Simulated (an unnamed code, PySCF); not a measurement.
Molecule: sum formula H₃SiO₃Br (charge 0, singlet). 
Coordinates optimised at B3LYP-D3(BJ)/def2-TZVP (unnamed code):
```xyz
8

Si     0.2120    -0.2105    -0.8024
Br    -0.3440     0.3416     1.3022
O      0.9340     1.0566    -1.5165
O     -1.1300    -0.6090    -1.6250
O      1.2306    -1.4746    -0.7742
H      0.4831     1.9049    -1.5170
H     -1.7120    -1.2813    -1.2612
H      2.0259    -1.4149    -0.2386
```
Charge 0, spin multiplicity 1.

Total electronic energies in hartree. Cores are frozen in the correlated levels unless marked. Spin-orbit coupling is left out. Frozen are the shells of the preceding noble gas and the d and f shells that filled before the atom's block. Non-relativistic. Basis-set limits of correlation are two-point, X^-3; Hartree-Fock from the larger set. The bracket is a focal-point correction in the basis named.

```json
[
 {"level": "HF/def2-TZVPD", "program": "PySCF", "energy (Eh)": "-3088.03011"},
 {"level": "HF/def2-TZVPPD", "program": "unnamed code", "energy (Eh)": "-3088.03443"},
 {"level": "RI-HF/def2-QZVPPD", "program": "unnamed code", "energy (Eh)": "-3088.10264"},
 {"level": "revPBE-D3(BJ)/def2-TZVPD", "program": "unnamed code + dftd3", "energy (Eh)": "-3091.10836"},
 {"level": "PBE0/def2-QZVPP", "program": "unnamed code", "energy (Eh)": "-3090.87878"},
 {"level": "BHLYP-D3(BJ)/def2-TZVPD", "program": "unnamed code + dftd3", "energy (Eh)": "-3091.35564"},
 {"level": "r2SCANh-D4/def2-TZVPD", "program": "unnamed code + dftd4", "energy (Eh)": "-3091.30085"},
 {"level": "wB97X/def2-TZVPD", "program": "unnamed code", "energy (Eh)": "-3091.42660"},
 {"level": "B2PLYP-D3(BJ)/def2-TZVPD", "program": "unnamed code + dftd3", "energy (Eh)": "-3090.78970"},
 {"level": "B2PLYP/def2-TZVPD", "program": "unnamed code", "energy (Eh)": "-3090.78353"},
 {"level": "PBE-QIDH/def2-TZVPD", "program": "unnamed code", "energy (Eh)": "-3090.34275"},
 {"level": "RI-MP2/def2-QZVPP", "program": "unnamed code", "energy (Eh)": "-3089.18281"},
 {"level": "CCSD/6-31G*", "program": "unnamed code", "energy (Eh)": "-3088.30956"},
 {"level": "CCSD/def2-TZVPPD", "program": "unnamed code", "energy (Eh)": "-3089.05396"},
 {"level": "RI-MP2/CBS(def2-TZVPPD,def2-QZVPPD)+[CCSD(T)-MP2]/def2-TZVPPD", "program": "unnamed code", "energy (Eh)": "-3089.3040"}
]
```

Totals of different functionals don't rank their quality; only differences between species are comparable.
